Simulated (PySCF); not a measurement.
Gas-phase reaction: GeH3Cl + 2 HCl = GeCl3 + 5 H

Method: PySCF energies plus ideal-gas RRHO corrections (1 bar). † marks an energy on the PBE0/def2-TZVP geometry and frequencies; other levels use their own. 6-31G* has spherical d functions here. Open shells (unrestricted): GeCl3 (multiplicity 2), H (multiplicity 2); the rest are closed-shell singlets. Ge: all electrons, no relativistic terms. GeCl3: computed as isolated molecules; such fragments, hydroxides, amides, oligomers or adducts are transient or little studied in the gas. The harmonic model lacks anharmonicity and excited electronic states, which grow with temperature; levels with a mode under 35 cm⁻¹ are left out.

```json
[
 {"level": "HF/6-31G*", "ΔE electronic, kJ": "880", "ΔH°(298 K), kJ": "803", "ΔS°(298 K), J/K": "270", "ΔG°(1600 K), kJ": "298"},
 {"level": "PBE/def2-SVP", "ΔE electronic, kJ": "1075", "ΔH°(298 K), kJ": "1007", "ΔS°(298 K), J/K": "275", "ΔG°(1600 K), kJ": "498"},
 {"level": "PBE/def2-TZVP†", "ΔE electronic, kJ": "1092", "ΔH°(298 K), kJ": "1021", "ΔS°(298 K), J/K": "272", "ΔG°(1600 K), kJ": "515"},
 {"level": "LDA/def2-TZVP†", "ΔE electronic, kJ": "1210", "ΔH°(298 K), kJ": "1138", "ΔS°(298 K), J/K": "272", "ΔG°(1600 K), kJ": "633"},
 {"level": "ωB97X-V/def2-TZVP†", "ΔE electronic, kJ": "1150", "ΔH°(298 K), kJ": "1079", "ΔS°(298 K), J/K": "272", "ΔG°(1600 K), kJ": "573"}
]
```
ΔH° is lowest at HF/6-31G* and highest at LDA/def2-TZVP†. No reference value is set beside these.
